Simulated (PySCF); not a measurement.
CH₃Cl₂NbS, SMILES [Nb]([CH3])([Cl])([Cl])=[S], multiplicity 1.

Geometry optimised at B3LYP-D3(BJ)/def2-SVP. The spin state was assumed, not searched. The structure was generated by enumeration; whether it is a known compound was not checked. The def2 effective core potentials stand for the cores of Nb; spin–orbit coupling is left out.

Level of theory: B3LYP-D3(BJ)/def2-SVP run with PySCF.

Frequencies are harmonic and unscaled.

```tsv
mode	ν (cm⁻¹)	IR (km/mol)	moving atoms (share of kinetic energy)
1	98	2.4	Cl 74 %, Nb 19 %
2	126	1.5	Cl 45 %, Nb 27 %, S 20 %
3	133	0.4	C 34 %, Cl 27 %, H 25 %, S 15 %
4	143	0.0	S 34 %, Cl 30 %, H 20 %, Nb 12 %
5	159	0.0	H 79 %, C 8 %
6	176	1.0	C 38 %, S 28 %, H 22 %
7	389	30.5	Cl 82 %, Nb 13 %
8	424	59.0	Cl 52 %, Nb 32 %, H 14 %
9	523	32.5	H 70 %, C 15 %, Nb 9 %
10	537	48.1	C 61 %, H 23 %, Nb 13 %
11	563	38.4	S 54 %, H 20 %, Nb 20 %
12	629	35.2	H 59 %, S 15 %, C 14 %, Nb 12 %
13	1169	3.5	H 78 %, C 22 %
14	1384	12.1	H 94 %
15	1388	12.2	H 95 %
16	3002	5.6	H 98 %
17	3106	1.5	H 91 %, C 9 %
18	3119	0.0	H 91 %, C 9 %
```
